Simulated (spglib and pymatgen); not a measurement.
An unreduced description of a crystal follows.

```cif
data_Cl12Hg6S4Zr2
_chemical_formula_sum 'Cl12 Hg6 S4 Zr2'
_space_group_name_H-M_alt 'P 1'
_space_group_IT_number 1
_cell_length_a 10.14616
_cell_length_b 13.28434
_cell_length_c 15.27725
_cell_angle_alpha 150.406
_cell_angle_beta 67.533
_cell_angle_gamma 90.985
loop_
_space_group_symop_operation_xyz
  'x, y, z'
loop_
_atom_site_label
_atom_site_type_symbol
_atom_site_fract_x
_atom_site_fract_y
_atom_site_fract_z
_atom_site_occupancy
Cl1 Cl 0.36371 0.55280 0.31448 1
Cl2 Cl 0.82468 0.08137 0.95090 1
Cl3 Cl 0.64428 0.83229 0.69747 1
Cl4 Cl 0.19778 0.29577 0.28414 1
Cl5 Cl 0.19778 0.58943 0.07780 1
Cl6 Cl 0.65875 0.82434 0.92056 1
Cl7 Cl 0.82468 0.78771 0.15724 1
Cl8 Cl 0.65875 0.92322 0.51944 1
Cl9 Cl 0.36371 0.45392 0.71560 1
Cl10 Cl 0.37818 0.54485 0.53757 1
Cl11 Cl 0.64428 0.40629 0.77147 1
Cl12 Cl 0.37818 0.97085 0.46357 1
Hg1 Hg 0.01966 0.23438 0.90381 1
Hg2 Hg 0.00280 0.73220 0.42067 1
Hg3 Hg 0.01123 0.18857 0.61752 1
Hg4 Hg 0.00280 0.14276 0.33123 1
Hg5 Hg 0.01123 0.18857 0.11752 1
Hg6 Hg 0.01966 0.64494 0.81437 1
S1 S 0.16384 0.24299 0.00395 1
S2 S 0.85862 0.13415 0.23109 1
S3 S 0.16384 0.16491 0.42587 1
S4 S 0.85862 0.21223 0.80917 1
Zr1 Zr 0.51123 0.18857 0.11752 1
Zr2 Zr 0.51123 0.18857 0.61752 1
```

Q: Reduce this cell to its standard setting and name the space group.

A: Monoclinic, point group 2/m, Pearson symbol mP24; the primitive cell holds 24 atoms. Sites, in one of the equivalent choices of origin:

Space group P2₁/c (No. 14); a = 6.784 Å, b = 7.545 Å, c = 13.284 Å, α = γ = 90.00°, β = 91.47°

```json
[
 {"atom": "Zr", "site": "2b", "symmetry": "-1", "x": "0.5000", "y": "0.5000", "z": "0.5000"},
 {"atom": "Hg", "site": "4e", "symmetry": "1", "x": "0.0084", "y": "0.7053", "z": "0.2595"},
 {"atom": "Hg", "site": "2c", "symmetry": "-1", "x": "0.0000", "y": "0.0000", "z": "0.5000"},
 {"atom": "S", "site": "4e", "symmetry": "1", "x": "0.1526", "y": "0.4610", "z": "0.1680"},
 {"atom": "Cl", "site": "4e", "symmetry": "1", "x": "0.6475", "y": "0.4506", "z": "0.3327"},
 {"atom": "Cl", "site": "4e", "symmetry": "1", "x": "0.6331", "y": "0.2870", "z": "0.0638"},
 {"atom": "Cl", "site": "4e", "symmetry": "1", "x": "0.1865", "y": "0.3532", "z": "0.4406"}
]
```

Coordinates from mp-554183 of the Materials Project (computed, not measured). Analysis: spglib and pymatgen, 0.01 Å.
